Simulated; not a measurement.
### Localised basis functions on Σ7 (111) twist boundary in Li (162 atoms)

The cell holds 162 atoms: 162 Li. Cell: a = 13.133 Å, b = 13.133 Å, c = 24.318 Å, α = 90.0°, β = 90.0°, γ = 120.0°. It derives from Li (bcc). bcc Li (a = 3.51 A); two grains turned against each other by 81.79 deg about [111]; 1 x 1 coincidence cells, 4 lattice periods a grain, two boundaries a cell, upper grain shifted by [0.002, 0.804] of the boundary cell and opened by 0 A, one atom of each pair nearer than 1.976 A removed; not relaxed, displaced by a Gaussian of 0.02 A. Regions: lower grain, 84 atoms (84 Li); upper grain, 78 atoms (78 Li). The structure's axis is c.

| Property | Result |
| --- | --- |
| method | Kohn-Sham DFT, PBE, PAW (set soft_2), plane waves (and 3 further levels or steps) |
| program | unnamed code |
| settings of one run | cutoff 420 eV, 2×2×1 k-mesh, Fermi-Dirac occupations, smearing width 0.1 eV, threads 4, repeats 1×1×1 |
| cost | 12 runs, 64 min in all on 4 threads of Arm Neoverse V1, shared host (the runs of this entry) |
| notes | The program’s warnings: slots ram shed. 131 levels are partly filled, by over 2 % (on the run’s k-points), as in a metal. The geometry was built by rule, was displaced at random and isn’t relaxed at this level: its force components are 0.28 eV/Å r.m.s. The host structure and its lattice constant were typed by rule, without a check against the phase diagram. |
| free energy per atom | -204.6249 eV/atom |
| density | 0.514 g/cm³ |
| pressure | -0.6324 GPa |
| r.m.s. force component | 0.283 eV/Å |
| wall time of the 11 DFT runs | 64 min |

Against plane waves at 420 eV, the forces differ by 0.85 meV/Å (0.30 %) with support functions medium, and by 0.044 meV/Å in the closest run (support functions high). Differences between support functions and plane waves include what basis error the plane-wave run still has.

[Hosts, paths, dates, database ids (printed as entryN), source tags and the programs' standing remarks are cut or masked in the printed files.]
